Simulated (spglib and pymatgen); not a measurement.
An unreduced description of a crystal follows.

```xyz
16
Lattice="-10.0233 9.4570 -4.0433 -6.5668 11.6608 -3.0643 6.5115 -13.1460 -2.4688" Properties=species:S:1:pos:R:3 pbc="T T T"
Ge   -10.1587    10.2749    -4.9778
Ge    -1.4957     0.4576    -4.3925
Ge   -11.9114    13.6285    -6.3389
Ge     0.2570    -2.8960    -3.0313
Ge   -13.9761    17.0536    -6.7591
Ge     2.3217    -6.3210    -2.6111
Ru    -1.2612    -0.8484    -2.2805
Ru    -6.0244     3.8232    -5.0512
Ru    -5.6300     6.9093    -4.3191
Ru   -10.3932    11.5809    -7.0898
Tm    -2.9801     2.9238    -4.7033
Tm    -8.6743     7.8087    -4.6669
Tm    -9.5607    13.1935    -4.5876
Tm    -4.7968     4.7343    -2.3646
Tm    -6.8576     5.9982    -7.0056
Tm    -2.0937    -2.4610    -4.7827
```

**Question.** Find the space group, the conventional cell and the occupied Wyckoff positions.

**Answer.** Orthorhombic, point group mmm, Pearson symbol oS32; the primitive cell holds 16 atoms. Sites, in one of the equivalent choices of origin:

Space group Cmcm (No. 63); a = 4.2145 Å, b = 10.6552 Å, c = 13.7291 Å, α = β = γ = 90.00°

| atom | site | symmetry | x | y | z |
|---|---|---|---|---|---|
| Tm | 8f | m.. | 0.0000 | 0.0785 | 0.6127 |
| Tm | 4c | m2m | 0.0000 | 0.6480 | 0.2500 |
| Ge | 8f | m.. | 0.0000 | 0.6152 | 0.0407 |
| Ge | 4c | m2m | 0.0000 | 0.3381 | 0.2500 |
| Ru | 8f | m.. | 0.0000 | 0.2129 | 0.0826 |

Coordinates from mp-1105861 of the Materials Project (computed, not measured). By spglib and pymatgen, symprec 0.01 Å.
